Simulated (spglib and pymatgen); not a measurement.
The cell below is in an arbitrary setting: basis, origin, orientation and order of atoms are not standard.

```
CELL_PARAMETERS angstrom
     17.21436     3.93483     4.63629
      9.18833     4.69463     7.49929
      0.80691    -5.27601    -2.03874
ATOMIC_POSITIONS crystal
  Sb 0.18864 0.44006 0.37597
  Sb 0.33248 0.64486 0.65269
  Sb 0.68112 0.87566 0.61491
  Sb 0.84000 0.20926 0.52795
  Zr 0.04822 0.44125 0.04605
  Zr 0.47290 0.64367 0.46081
  Zr 0.20954 0.47679 0.92586
  Zr 0.62800 0.70696 0.62855
  Zr 0.69188 0.21176 0.69039
  Zr 0.82924 0.87316 0.92047
  Zr 0.89312 0.37796 0.93211
  Zr 0.54496 0.09035 0.25881
  Zr 0.97616 0.99457 0.87863
  Zr 0.31158 0.60813 0.10822
  Zr 0.42112 0.90779 0.27794
  Zr 0.10000 0.17713 0.38672
```

Question: Reduce this cell to its standard setting and name the space group.

Answer: Tetragonal, point group -4, Pearson symbol tI32; the primitive cell holds 16 atoms. Sites, in one of the equivalent choices of origin:

Space group I-4 (No. 82); a = b = 11.404 Å, c = 5.713 Å, α = β = γ = 90.00°

```json
[
 {"atom": "Zr", "site": "8g", "symmetry": "1", "x": "0.0803", "y": "0.1062", "z": "0.7894"},
 {"atom": "Zr", "site": "8g", "symmetry": "1", "x": "0.3578", "y": "0.0255", "z": "0.0258"},
 {"atom": "Zr", "site": "8g", "symmetry": "1", "x": "0.1837", "y": "0.2157", "z": "0.2374"},
 {"atom": "Sb", "site": "8g", "symmetry": "1", "x": "0.2103", "y": "0.4640", "z": "0.0286"}
]
```

Structure: Materials Project mp-1105139, relaxed with DFT. Worked out with spglib and pymatgen to 0.01 Å.
